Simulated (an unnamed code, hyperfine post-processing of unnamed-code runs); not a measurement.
# LiFeF4: working out a paramagnetic 7Li shift

A spin-polarised calculation (DFT, r2SCAN, plane-wave PAW, default files (PAW set soft_2), collinear spin, scalar-relativistic; the unnamed code) with all Fe moments parallel (S = 2.5 each) puts a spin density ρ↑ − ρ↓ of 0.03124 e/Å³, counted along the moments, at one Li nucleus (4 Fe through links of 148° (4)). Take g = 2, spin-only moments and Θ = 0 K (a pure Curie law); γ/2π of 7Li is 16.5483 MHz/T.

**Task.** Find the contact field, the hyperfine constant and the contact shift at 298 K and 400 K, supposing that the crystal is a paramagnet with these local moments at both.

1. A spin density ρ_s carries a moment density μB ρ_s, and the contact field is B_c = (2μ₀/3) μB ρ_s. For 1 e/Å³ that is 7.769 T, so B_c = 0.2427 T.

2. With H = A S·I summed over the ions, A = γB_c/(2πS) = 16.5483 × 0.2427 / 2.5 = 1.61 MHz.

3. In a field B0 the paramagnet reaches only a fraction of saturation, M/M_sat = g μB (S + 1) B0 / [3 k_B (T − Θ)]. At 298 K this is 5.2595e-03 per tesla, or 3.71 % at 7.05 T.

4. The shift is that fraction of B_c over B0, so B0 drops out: δ = 0.2427 × 5.2595e-03 × 10⁶ = 1280 ppm at 298 K.

5. At 400 K it scales by (298 − Θ)/(400 − Θ) = 0.745, to 951 ppm.

6. The sign says that the spin at the nucleus is parallel to the Fe moments, as where half-filled orbitals delocalise onto the site. Spin flips in this cell gave a rough Θ of -162 K, not relied on, which would scale the first shift by 0.65. Orbital and pseudocontact parts are not included.

Measured cost of this study's runs, whether or not they are used above (unnamed code, LiFeF4, 12 atoms), all on 4 threads of Arm Neoverse V2, shared host:

| run | level | charge | k-mesh | cutoff | runs | wall time |
| --- | --- | --- | --- | --- | --- | --- |
| SCF and fields at the nuclei | r2SCAN, spin-polarised | 0 | 5×5×5 | 500 eV | 2 | 21 to 22 s each |
| SCF and fields at the nuclei | PBE+U, spin-polarised | 0 | 5×5×5 | 420 eV | 1 | 6.8 s |
| SCF and fields at the nuclei | LDA+U, spin-polarised | 0 | 5×5×5 | 420 eV | 1 | 7.5 s |
| SCF and fields at the nuclei | PBE, spin-polarised | 0 | 5×5×5 | 420 eV | 1 | 6.2 s |
| SCF and fields at the nuclei | PBE-type hybrid, spin-polarised | 0 | 4×4×4 | 420 eV | 2 | 65 to 71 s each |
| SCF and fields at the nuclei (altered settings) | r2SCAN, spin-polarised | -4 | 5×5×5 | 500 eV | 1 | 20 s |

[Hosts, paths, dates, database ids (printed as entryN), source tags and the programs' standing remarks are cut or masked in the printed files.]
